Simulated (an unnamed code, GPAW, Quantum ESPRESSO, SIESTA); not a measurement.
Code comparison for IrRu (P1, 2 atoms in the cell)

Self-consistent single point, at a second geometry (lattice scaled by 0.98). First geometry:

```
CELL_PARAMETERS angstrom
      2.72491     0.00000     0.00000
     -1.36245     2.35984     0.00000
      0.00000     0.00000     4.33070
ATOMIC_POSITIONS crystal
  Ru 0.64266 0.33724 0.00432
  Ir 0.02401 0.99609 0.49568
```

Shared settings, as the unnamed code writes them: kpoints.mp_grid.grid = 11 11 6; scf.occupations.method = fermi_dirac; scf.occupations.width = 0.01 Ry. Potentials and cutoffs stand in the table.

```csv
code,model,ΔF from the first geometry (meV/atom),pressure (GPa),largest force (eV/Å),cutoff
SIESTA,"GGA PBEsol, numerical atomic orbitals TZP, PseudoDojo PBEsol standard norm-conserving potentials (rewritten from UPF to PSML)",25.2,18.18,1.480,grid 400 Ry
unnamed code,"PBEsol, PAW files made with PBE",36.0,19.60,1.374,default
GPAW,"PBEsol, GPAW PAW datasets PBEsol (made by gpaw-setup)",31.4,18.18,1.351,550 eV
Quantum ESPRESSO,"PBEsol, GBRV 1.5 ultrasoft (PBESOL) pseudopotentials",35.5,18.93,1.370,40 Ry
```

For Quantum ESPRESSO (by 0.5 GPa) the energy change implies a higher mean pressure, against the two pressures, than for the other programs: a sign of finite-basis (Pulay) stress.

On the unnamed code's run: spin-orbit coupling is off. Spin polarisation is off.

The spread over the programs that give each value: ΔF from the first geometry within 10.8 meV/atom; pressure within 1.42 GPa; largest force within 0.129 eV/Å.

SIESTA uses small atom-centred bases, whose incompleteness enters pressures, forces and empty levels differently from a plane-wave cutoff. The unnamed code's pressure is given at a fixed set of plane waves, as the other plane-wave codes print theirs; with its correction for the finite basis it is 19.79 GPa. In the force vectors, SIESTA (by 0.148) lies more than 0.08 eV/Å from the median of the plane-wave programs.

The starting cell comes from a database of computed structures (which also holds hypothetical and non-ambient phases and stackings), without a prior relaxation at this level. Its atoms were displaced at random from the sites of space group no. 187. For this run, on top of that: lattice scaled by 0.98.

Keys are those of the unnamed code.
